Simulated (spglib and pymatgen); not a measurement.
## LuSF in R-3m

Space group R-3m, hexagonal axes (No. 166); a = b = 3.926 Å, c = 24.566 Å, α = β = 90.00°, γ = 120.00°

```tsv
atom	site	symmetry	x	y	z
Lu	3a	-3m	0.0000	0.0000	0.0000
Lu	3b	-3m	0.0000	0.0000	0.5000
S	6c	3m	0.0000	0.0000	0.3911
F	6c	3m	0.0000	0.0000	0.1676
```

The cell is strained by -3 % along [110]; perpendicular directions and fractional coordinates are kept.

**Question.** Give the symmetry of the changed crystal and its independent sites.

**Answer.** Monoclinic, point group 2/m (order 4, from 12), Pearson symbol mS12. Sites in one of the equivalent settings:

Space group C2/m (No. 12); a = 6.7996 Å, b = 3.8080 Å, c = 8.4967 Å, α = γ = 90.00°, β = 105.47°

```json
[
 {"atom": "Lu", "site": "2a", "symmetry": "2/m", "x": "0.0000", "y": "0.0000", "z": "0.0000"},
 {"atom": "Lu", "site": "2d", "symmetry": "2/m", "x": "0.0000", "y": "0.5000", "z": "0.5000"},
 {"atom": "S", "site": "4i", "symmetry": "m", "x": "0.3911", "y": "0.0000", "z": "0.1732"},
 {"atom": "F", "site": "4i", "symmetry": "m", "x": "0.1676", "y": "0.0000", "z": "0.5029"}
]
```

Structure: Materials Project mp-555850, relaxed with DFT. Worked out with spglib and pymatgen to 0.01 Å.
